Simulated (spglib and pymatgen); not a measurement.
# TbTaO4 in P2/c

```cif
data_O8Ta2Tb2
_chemical_formula_sum 'Tb2 Ta2 O8'
_space_group_name_H-M_alt 'P2/c'
_space_group_IT_number 13
_space_group_name_Hall '-P 2yc'
_cell_length_a 5.13315
_cell_length_b 5.46310
_cell_length_c 5.32338
_cell_angle_alpha 90.000
_cell_angle_beta 96.521
_cell_angle_gamma 90.000
loop_
_atom_site_label
_atom_site_type_symbol
_atom_site_symmetry_multiplicity
_atom_site_Wyckoff_symbol
_atom_site_fract_x
_atom_site_fract_y
_atom_site_fract_z
_atom_site_occupancy
Tb1 Tb 2 e 0.00000 0.23472 0.75000 1
Ta1 Ta 2 f 0.50000 0.30522 0.25000 1
O1 O 4 g 0.73181 0.43785 0.00917 1
O2 O 4 g 0.25177 0.08298 0.09973 1
```

Problem. What layers does a cut along (010) meet, and what is the surface unit cell?

Solution. Surface mesh 5.133 Å × 5.323 Å, angle 96.5°, area 27.15 Å². The stacking repeats (up to a lateral shift) every 5.463 Å. Layers (atoms within 0.1 Å grouped), per mesh:

```tsv
layer	height (Å)	atoms	formal charge	gap to next (Å)
1	0.00	O2	-4	0.83
2	0.83	Tb	+3	0.39
3	1.21	Ta	+5	0.72
4	1.94	O2	-4	0.68
5	2.62	O2	-4	0.72
6	3.34	Ta	+5	0.39
7	3.73	Tb	+3	0.83
8	4.56	O2	-4	0.91
```

With formal charges Tb +3, Ta +5, O -2: the layers are charged, but a repeat unit that starts at layer 1 has no dipole, Tasker type II (non-polar for that cut).

The structure is the DFT-relaxed one (GGA, GGA+U or r2SCAN) of Materials Project entry mp-12932. Analysis: spglib and pymatgen, 0.01 Å.
